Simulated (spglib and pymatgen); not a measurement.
**CsBi₂Br₇ structure problem**

CsBi$_{2}$Br$_{7}$: triclinic, a = 7.6731 Å, b = 9.7598 Å, c = 10.6923 Å, α = 76.01°, β = 83.64°, γ = 76.33°.

Q: Compute d for (320) and (001) and their interplanar angle.

A: d(320) = 2.416 Å, d(001) = 10.359 Å, angle between normals 99.9°; both lie in the zone [2 -3 0].

Q: Compute d for (3 0 -2) and (2 -2 1) and their interplanar angle.

A: d(3 0 -2) = 2.190 Å, d(2 -2 1) = 2.500 Å, angle between normals 56.8°; both lie in the zone [-4 -7 -6].

Q: Compute d for (-1 -2 3) and (-1 -1 3) and their interplanar angle.

A: d(-1 -2 3) = 2.436 Å, d(-1 -1 3) = 2.820 Å, angle between normals 13.9°; both lie in the zone [-3 0 -1].

The structure is the DFT-relaxed one (GGA, GGA+U or r2SCAN) of Materials Project entry mp-1105273. Worked out with spglib and pymatgen to 0.01 Å.
